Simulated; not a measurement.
Input file for the program: R-PBE/def2-TZVPPD on PH3 (SMILES P) with ghost functions, monomers drawn apart or pushed together. Files ending in .json are basis or fitting sets from the Basis Set Exchange.

Input for the program:
```yaml
crystal:
  periodic: [false, false, false]
  atoms:
    - {symbol: P, position_ang: [0.01028948, -0.00362981, 0.45703011]}
    - {symbol: H, position_ang: [0.66364868, 1.25166650, 0.51941589]}
    - {symbol: H, position_ang: [-0.11780793, 0.02384169, -0.95601945]}
    - {symbol: H, position_ang: [-1.27439810, 0.54913849, 0.68185809]}
basis:
  gaussian:
    orbitals: def2-TZVPPD.json
    ghost_atoms:
      - {symbol: C, position_ang: [0.39895844, -0.63766454, 3.99937480]}
      - {symbol: C, position_ang: [-0.01199290, 0.60342261, 4.15708993]}
      - {symbol: F, position_ang: [-0.28809606, 1.40735114, 3.10690337]}
      - {symbol: H, position_ang: [0.53398958, -1.07076966, 3.01795102]}
      - {symbol: H, position_ang: [0.60599249, -1.23813342, 4.87291019]}
      - {symbol: H, position_ang: [-0.17271084, 1.11135488, 5.09885305]}
hamiltonian:
  xc: {name: PBE}
scf: {lower_state_search: off}
```

### Question
What total energy does the run end on?

### Answer
-342.9841 hartree.
